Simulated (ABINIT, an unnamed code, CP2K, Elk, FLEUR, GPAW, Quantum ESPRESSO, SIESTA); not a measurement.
# One structure in several programs: RbBr (Fm-3m, 2 atoms in the cell)

Self-consistent single point.

```
CELL_PARAMETERS angstrom
      0.00000     3.44500     3.44500
      3.44500     0.00000     3.44500
      3.44500     3.44500     0.00000
ATOMIC_POSITIONS crystal
  Rb 0.00000 0.00000 0.00000
  Br 0.50000 0.50000 0.50000
```

Shared settings, as the unnamed code writes them: kpoints.mp_grid.grid = 8 8 8; scf.occupations.method = fermi_dirac; scf.occupations.width = 0.02 eV. Potentials and cutoffs stand in the table.

| code | model | pressure (GPa) | gap on the mesh (eV) | cutoff |
|---|---|---|---|---|
| Elk | PBEsol, all-electron FP-LAPW, Elk's shipped species files, APW+lo basis with extra local orbitals | – | 4.197 | rgkmax 7.5 |
| FLEUR | PBEsol, all-electron FLAPW (FLEUR), scalar-relativistic valence | – | 4.254 | Kmax 3.8 1/bohr |
| Quantum ESPRESSO | PBEsol, GBRV 1.5 ultrasoft (PBESOL) pseudopotentials | -0.28 | 4.180 | 40 Ry |
| GPAW | PBEsol, GPAW PAW datasets PBEsol (made by gpaw-setup) | -0.25 | 4.182 | 600 eV |
| ABINIT | PBEsol, norm-conserving pseudopotentials (PseudoDojo nc-sr-04 PBEsol standard) | -0.27 | 4.178 | 626 eV |
| SIESTA | GGA PBEsol, numerical atomic orbitals DZP, PseudoDojo PBEsol standard norm-conserving potentials (rewritten from UPF to PSML) | 0.17 | 4.095 | grid 300 Ry |
| unnamed code | PBEsol, default PAW files made with PBE | -0.27 | 4.179 | 420 eV |
| CP2K | PBEsol, GPW, DZVP-MOLOPT-SR-GTH basis, GTH-PBE potentials (GTH_POTENTIALS) | 0.05 | 4.181 | grid 500 Ry |

A dash marks a value that a program does not give, or that is left out as unsure.

Gaps are read on the mesh.

The spread over the programs that give each value: pressure within 0.45 GPa; gap on the mesh within 0.159 eV.

SIESTA and CP2K use small atom-centred bases, whose incompleteness enters pressures, forces and empty levels differently from a plane-wave cutoff. Elk and FLEUR treat all electrons, but the usual bases taken here (sphere radii, linearisation, local orbitals, empty states) were not tested for convergence, so the values are no reference for the others. The unnamed code's pressure is given at a fixed set of plane waves, as the other plane-wave codes print theirs.

The starting cell has typed, rounded lattice constants, without a prior relaxation at this level.

Keys are those of the unnamed code.
